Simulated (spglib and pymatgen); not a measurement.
Space group I4/mcm (No. 140); a = b = 11.4328 Å, c = 5.9570 Å, α = β = γ = 90.00°

| atom | site | symmetry | x | y | z |
|---|---|---|---|---|---|
| Ca | 16k | m.. | 0.0831 | 0.2110 | 0.0000 |
| Ca | 4b | -42m | 0.0000 | 0.5000 | 0.2500 |
| Pt | 8h | m.2m | 0.3445 | 0.1555 | 0.0000 |
| Pt | 4a | 422 | 0.0000 | 0.0000 | 0.2500 |

All Pt atoms are moved by 0.15 Å along [100], the rest is kept.

Task: Which space group has the crystal after this change?

Result: Orthorhombic, point group mm2 (order 4, from 16), Pearson symbol oI32. (No energy is implied.) Sites in one of the equivalent settings:

Space group Ima2 (No. 46); a = 5.957 Å, b = c = 11.433 Å, α = β = γ = 90.00°

| atom | site | symmetry | x | y | z |
|---|---|---|---|---|---|
| Ca | 4b | m.. | 0.7500 | 0.2110 | 0.3331 |
| Ca | 4b | m.. | 0.2500 | 0.2110 | 0.1669 |
| Ca | 4b | m.. | 0.7500 | 0.0831 | 0.0390 |
| Ca | 4b | m.. | 0.2500 | 0.0831 | 0.4610 |
| Ca | 4a | ..2 | 0.0000 | 0.0000 | 0.7500 |
| Pt | 4b | m.. | 0.2500 | 0.3445 | 0.4186 |
| Pt | 4b | m.. | 0.2500 | 0.6555 | 0.1076 |
| Pt | 4a | ..2 | 0.0000 | 0.0000 | 0.2631 |

The structure is the DFT-relaxed one (GGA, GGA+U or r2SCAN) of Materials Project entry mp-1105651. Worked out with spglib and pymatgen to 0.01 Å.
